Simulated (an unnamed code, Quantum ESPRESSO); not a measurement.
# Predicting the next point of a tunnelling series: AlN(001) barriers between TiN(100) leads

**Set-up.** Quantum ESPRESSO 7.5 (pw.x, pwcond.x), PBE, PseudoDojo norm-conserving; geometry as built. T is the transmission per spin at the Fermi level, averaged over the mesh across the current, in a cell of 9.03 Å². The series steps the number of barrier layers.

| width (layers) | T |
| --- | --- |
| 1 | 0.659 |
| 2 | 0.226 |
| 3 | 0.0412 |
| 4 | 0.00687 |
| 5 | 0.00112 |

One more run was made and is withheld. What is T at 6 layers?

By hand: In the tunnelling regime ln T falls linearly. The last two rows give a slope of ln(0.00687/0.00112)/(5 − 4) = 1.814 per layer, so T(6) ≈ 0.00112 × exp(−1.814 × 1) = 0.000183.

What the calculation gave: T = 0.000242; the estimate is 0.75 times that. The slope over the last interval is 1.529: flatter than before. Points of the mesh with over 2.5 times the mean carry 53 % of this T, so the value leans on the mesh.

**Limits.** Short leads, unrelaxed atoms, a barrier without the image potential and an untested mesh.

Wall times in the study that this comes from, which may hold more runs than are used here (PBE), all on 4 MPI ranks of Arm Neoverse V2, shared host:

| program | run | formula | atoms | k-mesh | cutoff | wall time |
| --- | --- | --- | --- | --- | --- | --- |
| Quantum ESPRESSO's pw.x | SCF | Ti13AlN14 | 28 | 8×8×1 | 76 Ry | 8 min |
| Quantum ESPRESSO's pwcond.x | transmission | Ti13AlN14 | 28 | – | – | 1.8 min |
| Quantum ESPRESSO's pw.x | SCF | Ti6AlN7 | 28 | 8×8×1 | 76 Ry | 8.1 min |
| Quantum ESPRESSO's pwcond.x | transmission | Ti6AlN7 | 28 | – | – | 1.8 min |
| Quantum ESPRESSO's pw.x | SCF | Ti13Al3N16 | 32 | 8×8×1 | 76 Ry | 11 min |
| Quantum ESPRESSO's pwcond.x | transmission | Ti13Al3N16 | 32 | – | – | 2.2 min |
| Quantum ESPRESSO's pw.x | SCF | Ti3AlN4 | 32 | 8×8×1 | 76 Ry | 13 min |
| Quantum ESPRESSO's pwcond.x | transmission | Ti3AlN4 | 32 | – | – | 2.3 min |
| Quantum ESPRESSO's pw.x | SCF | Ti13Al5N18 | 36 | 8×8×1 | 76 Ry | 20 min |
| Quantum ESPRESSO's pwcond.x | transmission | Ti13Al5N18 | 36 | – | – | 2.7 min |
| Quantum ESPRESSO's pw.x | SCF | Ti2AlN3 | 36 | 8×8×1 | 76 Ry | 18 min |
| Quantum ESPRESSO's pwcond.x | transmission | Ti2AlN3 | 36 | – | – | 2.8 min |

Each time is that of one step. Some steps read the files of earlier runs, which need not all be listed here.
